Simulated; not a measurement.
**Input and output of a self-consistent single point for CdIn3 (P6_3/mmc, 8 atoms in the cell) (unnamed code)**

Computed with PBEsol, PAW files made with PBE (plane waves; the unnamed code).

Input:

Input for a build of the unnamed code from before 0.2:
```yaml
# CdIn3
crystal:
  lattice:
    - [6.53558000, 0.00000000, 0.00000000]
    - [-3.26779000, 5.65997800, 0.00000000]
    - [0.00000000, 0.00000000, 5.54681000]
  atoms:
    - { symbol: Cd, position: [0.66666700, 0.33333300, 0.25000000] }
    - { symbol: Cd, position: [0.33333300, 0.66666700, 0.75000000] }
    - { symbol: In, position: [0.33395000, 0.16697500, 0.75000000] }
    - { symbol: In, position: [0.66605000, 0.83302500, 0.25000000] }
    - { symbol: In, position: [0.16697500, 0.33395000, 0.25000000] }
    - { symbol: In, position: [0.83302500, 0.66605000, 0.75000000] }
    - { symbol: In, position: [0.83302500, 0.16697500, 0.75000000] }
    - { symbol: In, position: [0.16697500, 0.83302500, 0.25000000] }
kpoints:
  mp_grid: { grid: [3, 3, 4] }
hamiltonian:
  xc: pbesol
  pseudopotentials: { paw: { folder: ./paw }, kind: paw }
scf:
  occupations: { method: fermi_dirac, width: 0.136 }
output:
  forces: true
  eigenvalues: true
  stress: true
```

Output, abridged:

```
WARN the atoms were moved onto the symmetric positions of the space group found under crystal.symmetry.tolerance 1.0e-5 (fractional …
WARN basis.ecutwfc = 420 eV, the default
WARN dft: RAYON_NUM_THREADS=1 ignored (pool sized by the plan → 1); use --threads N
scf.n_bands auto-derived: 72 (N_el = 118.0; filled up to band 59; 71 by the electrons, moments and atoms)
Pseudopotentials: kind: paw
Pseudopotential: Cd, paw, valence charge 20
Pseudopotential: In, paw, valence charge 13
Crystal: 8 atoms, lattice volume = 205.183 Å³
Basis set: ecut = 420 eV, 3991 PW (Γ), exchange–correlation on 90×90×80 points (8 copies of the dense FFT grid, shifted against one another)
Bands: 72, of which v1, the nominal top of the filled ones, is band 59 counted from 1 (58 counted from 0)
Symmetry: 24 space group operations
Space group: P63/mmc (ITA 194), of the structure as read, at distance tolerance 5.9e-5 Å
k-points: 9 of 36
PAW frozen core: Cd, regenerated for the run's functional, and the local potential with it
PAW frozen core: In, regenerated for the run's functional, and the local potential with it
Initial density: superposition of atomic densities (chi_scale 0.1, normalization cell, long waves kept (reshape's long-wave potential 0.00 eV rms))
Initial wavefunctions: pseudopotential atomic-orbital guess
Eigensolver: davidson
Functional: x = pbesol(κ = 0.804, μ = 0.12345679012345678), c = pbesol(β = 0.046)
SCF iter   1: F=—  HF=-49521.217844 eV  |F-HF|=—  |Δ(HF+E_count)|=         —  Δρ=1.80e-2  dr2=9.89e-1  ethr=3.10e-3  ⟨swp⟩=6.8  Hψ=2379  notcnv=0  defer=6
all-band conjugate gradients solve this SCF's bands
preconditioner: auto → Kerker (q_TF=auto, 2.488 Å⁻¹)
SCF iter   2: F=—  HF=-49520.941412 eV  |F-HF|=—  |Δ(HF+E_count)|=   2.76e-1  Δρ=1.03e-2  dr2=3.01e-1  ethr=8.38e-4  ⟨swp⟩=3.1  Hψ=1260  notcnv=0  defer=8
SCF iter   3: F=—  HF=-49520.865328 eV  |F-HF|=—  |Δ(HF+E_count)|=   7.61e-2  Δρ=3.55e-3  dr2=3.62e-2  ethr=2.55e-4  ⟨swp⟩=2.0  Hψ=1104  notcnv=0  defer=8
SCF iter   4: F=—  HF=-49520.857435 eV  |F-HF|=—  |Δ(HF+E_count)|=   7.89e-3  Δρ=1.07e-3  dr2=1.69e-3  ethr=3.06e-5  ⟨swp⟩=2.0  Hψ=887  notcnv=0  defer=8
SCF iter   5: F=—  HF=-49520.857216 eV  |F-HF|=—  |Δ(HF+E_count)|=   2.19e-4  Δρ=2.58e-4  dr2=1.53e-4  ethr=1.43e-6  ⟨swp⟩=2.0  Hψ=1126  notcnv=0  defer=8
SCF iter   6: F=—  HF=-49520.857225 eV  |F-HF|=—  |Δ(HF+E_count)|=   8.89e-6  Δρ=7.55e-5  dr2=2.01e-5  ethr=1.30e-7  ⟨swp⟩=2.7  Hψ=1023  notcnv=0  defer=8
SCF iter   7: F=—  HF=-49520.857195 eV  |F-HF|=—  |Δ(HF+E_count)|=   2.96e-5  Δρ=1.44e-5  dr2=9.69e-7  ethr=1.70e-8  ⟨swp⟩=2.0  Hψ=721  notcnv=0  defer=8
SCF iter   8: F=-49520.857195 eV  HF=-49520.857195 eV  |F-HF|=8.27e-9  |Δ(HF+E_count)|=   9.00e-8  Δρ=3.31e-6  dr2=3.52e-8  ethr=8.47e-11  ⟨swp⟩=8.8  Hψ=2736  notcnv=0
SCF 1 converged in 8 iterations: F = -49520.857195 eV  dr2 = 3.52e-8
SCF converged after 8 iterations
Free energy (F): -49520.857195 eV
Harris-Foulkes:  -49520.857195 eV  (|F-HF|=8.27e-9)
Internal energy: -49520.601356 eV  (E = F + TS)
E sigma→0 (E₀):  -49520.729275 eV
Entropy (-TS):   -0.255840 eV (-31.980 meV/atom)
Fermi energy:    10.615045 eV
--- Per-component energies (eV) ---
  E_band       = -1031.603315
  E_kinetic    = 2181.945784
  E_local      = -12981.153825  (includes V_loc(G=0)·N_el)
  E_nonlocal   = 2211.540826
  E_hartree    = 5619.176218
  E_xc         = -1166.307348
  E_vxc        = -934.509526  (∫ρ·V_xc dr)
  E_paw        = -32868.328620  (= ΣΔE_a)
  E_vpaw       = -2747.782511  (= ΣTr[D̂ρ^β])
  E_aug_tail   = 0.001448  (compensation charges beyond the density's cutoff)
  E_ewald      = -12519.575181
  E_core_change = 2.099343  (= ΣΔE_core)
  E_smearing   = -0.255840  (= −TS)
  E_closure    = 0.000000  (closes the sum)
  Σ components = -49520.857195   (vs F -49520.857195, Δ=0.00e0)
--- Forces (eV/Å), atoms counted from 1 ---
  atom   1  Cd    -0.00000000     0.00000000     0.00000000
  atom   2  Cd     0.00000000    -0.00000000     0.00000000
  atom   3  In     0.03861231     0.02229283     0.00000000
  atom   4  In    -0.03861231    -0.02229283     0.00000000
  atom   5  In    -0.00000000     0.04458565     0.00000000
  atom   6  In     0.00000000    -0.04458565     0.00000000
  atom   7  In    -0.03861231     0.02229283     0.00000000
  atom   8  In     0.03861231    -0.02229283     0.00000000
  max |Σ_I F_I| component: 1.04e-17 eV/Å
--- Stress (GPa, compression-positive) ---
       -1.016243      -0.000000       0.000000
       -0.000000      -1.016243       0.000000
        0.000000       0.000000      -2.743518
  P = ⅓ Tr σ = -1.5920 GPa (-15.920 kbar)
  The stress holds the Pulay correction. Without it, at fixed plane waves, as pw.x and ABINIT print it: P = -1.6127 GPa
--- Band table (eV; the first three rows and the last of 9) ---
  k-point 0: bands = ["-91.8796", "-91.8796", "-52.9611", "-52.9611", "-52.9544", "-52.9544", "-52.9544", "-52.9544", "-4.0304", "-3.9820", "-3.9820", "-3.9604", "-3.9365", "-3.8823", "-3.8823", "-3.8613", "-3.8452", "-3.8452", "-3.8218", "-3.7886", [...]
  k-point 1: bands = ["-91.8796", "-91.8796", "-52.9611", "-52.9611", "-52.9544", "-52.9544", "-52.9544", "-52.9544", "-4.0152", "-3.9686", "-3.9686", "-3.9669", "-3.9487", "-3.8999", "-3.8999", "-3.8629", "-3.8629", "-3.8447", "-3.8111", "-3.8111", [...]
  k-point 2: bands = ["-91.8796", "-91.8796", "-52.9611", "-52.9611", "-52.9544", "-52.9544", "-52.9544", "-52.9544", "-3.9806", "-3.9806", "-3.9371", "-3.9371", "-3.9371", "-3.9371", "-3.9298", "-3.9298", "-3.8511", "-3.8511", "-3.8511", "-3.8511", [...]
  k-point 8: bands = ["-91.8796", "-91.8796", "-52.9611", "-52.9611", "-52.9544", "-52.9544", "-52.9544", "-52.9544", "-3.9132", "-3.9132", "-3.8800", "-3.8800", "-3.8593", "-3.8593", "-3.8498", "-3.8498", "-3.8140", "-3.8140", "-3.7780", "-3.7780", [...]
```

The run converged in 8 iterations.

The starting cell comes from a database of computed structures (which also holds hypothetical and non-ambient phases and stackings), without a prior relaxation at this level. The unnamed code's pressure includes its estimate of the finite-basis (Pulay) stress.
